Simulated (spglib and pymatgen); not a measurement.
# Eu2B4Rh5 structure problem

Consider the following.

```
CELL_PARAMETERS angstrom
      0.00000     4.97062     5.62573
      2.75299     0.00000     5.62573
      2.75299     4.97062     0.00000
ATOMIC_POSITIONS crystal
  Eu 0.85748 0.85748 0.14252
  Eu 0.14252 0.14252 0.85748
  B  0.20834 0.53286 0.46714
  B  0.79166 0.46714 0.53286
  B  0.53286 0.20834 0.79166
  B  0.46714 0.79166 0.20834
  Rh 0.50000 0.50000 0.00000
  Rh 0.00000 0.00000 0.50000
  Rh 0.75000 0.75000 0.75000
  Rh 0.25000 0.25000 0.25000
  Rh 0.50000 0.50000 0.50000
```

**Question.** What is the symmetry of this crystal? Give space group, standard cell and sites.

**Answer.** Orthorhombic, point group mmm, Pearson symbol oF44; the primitive cell holds 11 atoms. Sites, in one of the equivalent choices of origin:

Space group Fmmm (No. 69); a = 5.5060 Å, b = 9.9412 Å, c = 11.2515 Å, α = 90.00°, β = 90.00°, γ = 90.00°

```
atom  site  symmetry       x       y       z
----  ----  --------  ------  ------  ------
Eu      8i       mm2  0.0000  0.0000  0.1425
B      16m       m..  0.0000  0.3377  0.1294
Rh      8e     ..2/m  0.2500  0.2500  0.0000
Rh      8f       222  0.2500  0.2500  0.2500
Rh      4b       mmm  0.5000  0.5000  0.5000
```

Coordinates from mp-570529 of the Materials Project (computed, not measured). By spglib and pymatgen, symprec 0.01 Å.
